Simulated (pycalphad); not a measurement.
## Effect of Ti content in Mo-Ti

CALPHAD calculation (pycalphad, COST 507 light-alloy database (1999)), 1 atm. The data set is of 1999 and partly superseded. Phase fractions are per mole of atoms. Kinetics are ignored, which matters at the lower temperatures.

Task: One of these alloys has its liquidus at 2614 °C, its solidus at 2609 °C, and holds BCC_A2 1.00 at 502 °C. Which?
A. Mo-0.63Ti (at.%)
B. Mo-0.16Ti (at.%)
C. Mo-1.26Ti (at.%)
D. Mo-0.32Ti (at.%)

Result: C, Mo-1.26Ti (at.%). The others: Mo-0.16Ti (at.%), liquidus 2622, solidus 2621; Mo-0.32Ti (at.%), liquidus 2621, solidus 2619; Mo-0.63Ti (at.%), liquidus 2619, solidus 2616

BCC_A2 is bcc.
